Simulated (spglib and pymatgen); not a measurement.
Space group P-1 (No. 2); a = 5.9281 Å, b = 7.4219 Å, c = 7.6815 Å, α = 101.71°, β = 90.07°, γ = 98.74°

```csv
atom,site,symmetry,x,y,z
Sr,2i,1,0.3109,0.7269,0.0629
Hg,2i,1,0.6887,0.1730,0.4048
As,2i,1,0.1851,0.2247,0.1830
As,2i,1,0.2104,0.3324,0.6195
O,2i,1,0.0599,0.7754,0.3497
O,2i,1,0.2363,0.3692,0.0380
O,2i,1,0.2136,0.3789,0.3988
O,2i,1,0.3917,0.0844,0.1749
O,2i,1,0.4166,0.1929,0.6341
O,2i,1,0.7179,0.4485,0.2605
O,2i,1,0.9107,0.1071,0.1588
```

Q: Do the factor-group analysis of the Γ-point phonons.

A: Point group -1, 22 atoms in the primitive cell, 66 modes. Γ = 33Ag + 33Au. Acoustic: 3Au. IR active: 30Au. Raman active: 33Ag. Silent: none. (Labels as in phonopy's character tables, standard setting.)

Q: Which tensor components does the point group allow?

A: 
* **Point group**: -1
* **Centre of inversion**: yes
* **Chiral (Sohncke) group**: no
* **Spontaneous polarisation**: forbidden
* **Dielectric tensor**: 6 independent; non-zero ε11, ε22, ε33, ε23, ε13, ε12
* **Piezoelectric tensor**: all zero
* **Elastic tensor**: 21 independent; non-zero C11, C12, C13, C14, C15, C16, C22, C23, C24, C25, C26, C33, C34, C35, C36, C44, C45, C46, C55, C56, C66

(Cartesian frame: a along x, b in the xy plane; Voigt indices.)

Coordinates from mp-1190152 of the Materials Project (computed, not measured). Worked out with spglib and pymatgen to 0.01 Å.
